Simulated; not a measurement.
Some atoms of an NVE trajectory of composition Si15Sb, cell Si60Sb4, brought to this temperature after a much hotter stage [in the run: it was liquid; mean temperature 2090 K (target 2090 K); density 2.66 g/cm³, volume +6 % from the start cell's]; time step 2.0 fs, velocity Verlet. Level of theory: PBE (plane waves, norm-conserving potentials). On the run's last frame a denser k-mesh moved the forces by 0.093 eV/Å rms, the static pressure by 0.04 GPa and the free energy by 7 meV/atom, which is about how far such values are converged.

```
atom  mass (u)                   x y z (Å)                      v (Å/fs)               F (eV/Å)
----  --------  --------------------------  ----------------------------  ---------------------
Si4     28.085  -2.14629 17.63788 12.09399   0.002551 0.015887 -0.002354  -0.7117 0.6042 0.1752
Si25    28.085    -0.34655 5.19555 1.41129  -0.001163 0.009931 -0.004064  0.7044 -0.0328 0.1008
Si28    28.085    14.80609 3.37619 5.41221  -0.003534 0.001698 -0.013374  1.1735 -0.7918 0.2058
Si29    28.085    -0.83294 6.52445 6.24375   0.002107 0.005728 -0.006134   0.6528 0.2309 0.8307
```

Q: Give their positions one step later.

A: x' = x + vΔt + FΔt²/(2m), with 1 eV/(Å·u) = 0.0096485 Å/fs².
| atom | x' y' z' (Å) |
|---|---|
| Si4 | -2.14168 17.67007 12.08940 |
| Si25 | -0.34839 5.21539 1.40323 |
| Si28 | 14.79983 3.37904 5.38561 |
| Si29 | -0.82827 6.53607 6.23205 |
